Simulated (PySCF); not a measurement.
Gas-phase reaction: H2S2 + 6 F2 ⇌ 2 SF5 + 2 HF

Energies from PySCF (xtb for GFN2), thermal terms from the rigid-rotor harmonic-oscillator model, ideal gas at 1 bar. † marks an energy on the PBE0/def2-TZVP geometry and frequencies; other levels use their own. MP2 and CCSD(T) freeze the core. 6-31G* has spherical d functions here. Open shells (unrestricted): SF5 (multiplicity 2); the rest are closed-shell singlets. GFN2 has no spin-polarisation term. B3LYP is the form with VWN-RPA correlation. No R ln 2 is added for the mirror-image form of H2S2. MP2 isn't extrapolated to the basis-set limit; its ΔH°(298 K) is -2063.4 kJ in def2-SVP and -2411.8 kJ in def2-TZVPP. CCSD(T) isn't extrapolated to the basis-set limit. The harmonic model lacks anharmonicity and excited electronic states, which grow with temperature; levels with a mode under 35 cm⁻¹ are left out. Internal rotation in H2S2 is treated as a harmonic vibration of one conformer, which makes the entropy rough.

ΔH° and ΔS° at 298 K: B3LYP/6-31G* -1973 kJ, -491 J/K; B3LYP/def2-TZVP† -2212 kJ, -499 J/K; CCSD(T)/def2-SVP† -1870 kJ, -499 J/K; GFN2-xTB -2485 kJ, -436 J/K; MP2/def2-SVP† -2063 kJ, -499 J/K; MP2/def2-TZVPP† -2412 kJ, -499 J/K.

### Question
With the heat capacities included, give log10 K (1 bar) at 600, 800, 1200, 1600, 1800 K from B3LYP/6-31G*, B3LYP/def2-TZVP†, CCSD(T)/def2-SVP†, GFN2-xTB, MP2/def2-SVP†, MP2/def2-TZVPP†.

### Answer
```csv
T (K),B3LYP/6-31G*,B3LYP/def2-TZVP†,CCSD(T)/def2-SVP†,GFN2-xTB,MP2/def2-SVP†,MP2/def2-TZVPP†
600,146.3,166.7,137.0,193.9,153.8,184.1
800,103.6,118.8,96.5,140.1,109.1,131.8
1200,61.1,71.0,56.2,86.4,64.6,79.7
1600,40.0,47.3,36.1,59.7,42.4,53.8
1800,33.0,39.4,29.5,50.9,35.1,45.2
```
